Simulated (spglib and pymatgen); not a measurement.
Simulated powder pattern, Cu Kα, λ = 1.54184 Å (kinematic, ideal powder, no thermal factors, no anomalous dispersion; the 14 strongest lines at most, above 1 %, up to 2θ = 90°):

```
2θ (°)  I/Imax (%)
------  ----------
25.29           11
28.10          7.3
30.89           61
31.39          100
31.96           72
40.79           15
45.41           26
48.20           18
49.00           11
51.92           11
56.60           14
59.71          9.7
62.28           21
63.01          9.9
```

**Question.** To which candidate does the pattern belong?
A. La5In3Br, P6₃/mcm (No. 193), a = b = 9.8121 Å, c = 6.9458 Å, α = β = 90.00°, γ = 120.00°
B. LaNi5Sn, P6₃/mmc (No. 194), a = b = 4.9499 Å, c = 19.8765 Å, α = β = 90.00°, γ = 120.00°
C. La5Sn3C, P6₃/mcm (No. 193), a = b = 9.5586 Å, c = 6.8782 Å, α = β = 90.00°, γ = 120.00°
D. La5Sn3Br, P6₃/mcm (No. 193), a = b = 9.6999 Å, c = 7.0443 Å, α = β = 90.00°, γ = 120.00°

**Answer.** D, La5Sn3Br, P6₃/mcm (No. 193), a = b = 9.6999 Å, c = 7.0443 Å, α = β = 90.00°, γ = 120.00°

Other candidates: La5In3Br, DFT-relaxed, Materials Project mp-631961; La5Sn3C, DFT-relaxed, Materials Project mp-1189433; LaNi5Sn, DFT-relaxed, Materials Project mp-1193093.

The structure is the DFT-relaxed one (GGA, GGA+U or r2SCAN) of Materials Project entry mp-569350. Analysis: spglib and pymatgen, 0.01 Å.
